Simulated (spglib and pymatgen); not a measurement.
Space group Pmmn, origin choice 1 (No. 59); a = 4.8555 Å, b = 6.1212 Å, c = 4.9175 Å, α = β = γ = 90.00°

| atom | site | symmetry | x | y | z |
|---|---|---|---|---|---|
| Zr | 2a | mm2 | 0.0000 | 0.0000 | 0.3391 |
| Au | 4e | m.. | 0.5000 | 0.2464 | 0.1653 |
| Au | 2b | mm2 | 0.0000 | 0.5000 | 0.3399 |

All Au atoms are moved by 0.15 Å along [110], the rest is kept.

Q: What space group results, and how do the sites split?

A: Monoclinic, point group m (order 2, from 8), Pearson symbol mP8. Geometry alone; nothing is said of energy. Sites in one of the equivalent settings:

Space group Pc (No. 7); a = 4.855 Å, b = 4.917 Å, c = 7.813 Å, α = γ = 90.00°, β = 128.42°

| atom | site | symmetry | x | y | z |
|---|---|---|---|---|---|
| Zr | 2a | 1 | 0.0000 | 0.3391 | 0.0000 |
| Au | 2a | 1 | 0.2536 | 0.1653 | 0.7728 |
| Au | 2a | 1 | 0.7464 | 0.1653 | 0.2656 |
| Au | 2a | 1 | 0.5000 | 0.6601 | 0.0192 |

Coordinates from mp-1079681 of the Materials Project (computed, not measured). Worked out with spglib and pymatgen to 0.01 Å.
